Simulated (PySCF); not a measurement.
Gas-phase reaction: 2 Al + 3 CH₂CHF + 2 C₃H₆ (propylene) = 2 Al(CH₃)₃ + 3 C₂HF

Computed with PySCF and rigid-rotor harmonic-oscillator thermochemistry at 1 bar. † marks an energy on the PBE0/def2-TZVP geometry and frequencies; other levels use their own. MP2 freezes the core. 6-31G* has spherical d functions here. Open shells (unrestricted): Al (multiplicity 2, electronic degeneracy 6); the rest are closed-shell singlets. Spin-orbit splitting is ignored; it lowers the true energy and changes the entropy of Al. Methyl groups turn as free rotors in Al(CH₃)₃. MP2 isn't extrapolated to the basis-set limit; its ΔH°(298 K) is -93.2 kJ in def2-SVP and -129.8 kJ in def2-TZVPP. The harmonic model lacks anharmonicity and excited electronic states, which grow with temperature; levels with a mode under 35 cm⁻¹ are left out. Internal rotation in C₃H₆ (propylene) is treated as a harmonic vibration of one conformer, which makes the entropy rough.

ΔH° and ΔS° at 298 K: HF/6-31G* 115 kJ, -243 J/K; MP2/def2-TZVPP† -130 kJ, -232 J/K; PBE/def2-SVP -48 kJ, -228 J/K; PBE0/def2-QZVP† -51 kJ, -232 J/K.

With the heat capacities included, give log10 K (1 bar) at 600, 800, 1000, 2000, 2500 K from HF/6-31G*, MP2/def2-TZVPP†, PBE/def2-SVP, PBE0/def2-QZVP†.


```
T (K)  HF/6-31G*  MP2/def2-TZVPP†  PBE/def2-SVP  PBE0/def2-QZVP†
-----  ---------  ---------------  ------------  ---------------
600        -22.2             -0.3          -7.2             -7.1
800        -19.3             -2.7          -7.9             -7.8
1000       -17.5             -4.1          -8.2             -8.2
2000       -13.8             -6.8          -8.9             -8.9
2500       -13.0             -7.4          -9.0             -9.0
```
